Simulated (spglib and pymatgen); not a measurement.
**CsCeSiS₄ in Pnma**

Space group Pnma (No. 62); a = 18.0056 Å, b = 6.7233 Å, c = 6.5372 Å, α = 90.00°, β = 90.00°, γ = 90.00°

```csv
atom,site,symmetry,x,y,z
Cs,4c,.m.,0.2171,0.2500,0.5108
Ce,4c,.m.,0.0232,0.7500,0.2129
Si,4c,.m.,0.4145,0.2500,0.2151
S,4c,.m.,0.1553,0.7500,0.4574
S,4c,.m.,0.0284,0.2500,0.3718
S,8d,1,0.3969,0.0014,0.4096
```

**Question.** Expand the sites to the full conventional cell.

**Answer.** 28 atoms, in fractional coordinates:

| atom | x | y | z |
|---|---|---|---|
| Cs | 0.2171 | 0.2500 | 0.5108 |
| Cs | 0.2829 | 0.7500 | 0.0108 |
| Cs | 0.7171 | 0.2500 | 0.9892 |
| Cs | 0.7829 | 0.7500 | 0.4892 |
| Ce | 0.0232 | 0.7500 | 0.2129 |
| Ce | 0.4768 | 0.2500 | 0.7129 |
| Ce | 0.5232 | 0.7500 | 0.2871 |
| Ce | 0.9768 | 0.2500 | 0.7871 |
| Si | 0.0855 | 0.7500 | 0.7151 |
| Si | 0.4145 | 0.2500 | 0.2151 |
| Si | 0.5855 | 0.7500 | 0.7849 |
| Si | 0.9145 | 0.2500 | 0.2849 |
| S | 0.1553 | 0.7500 | 0.4574 |
| S | 0.3447 | 0.2500 | 0.9574 |
| S | 0.6553 | 0.7500 | 0.0426 |
| S | 0.8447 | 0.2500 | 0.5426 |
| S | 0.0284 | 0.2500 | 0.3718 |
| S | 0.4716 | 0.7500 | 0.8718 |
| S | 0.5284 | 0.2500 | 0.1282 |
| S | 0.9716 | 0.7500 | 0.6282 |
| S | 0.1031 | 0.5014 | 0.9096 |
| S | 0.1031 | 0.9986 | 0.9096 |
| S | 0.3969 | 0.0014 | 0.4096 |
| S | 0.3969 | 0.4986 | 0.4096 |
| S | 0.6031 | 0.5014 | 0.5904 |
| S | 0.6031 | 0.9986 | 0.5904 |
| S | 0.8969 | 0.0014 | 0.0904 |
| S | 0.8969 | 0.4986 | 0.0904 |

Structure: Materials Project mp-1194418, relaxed with DFT. By spglib and pymatgen, symprec 0.01 Å.
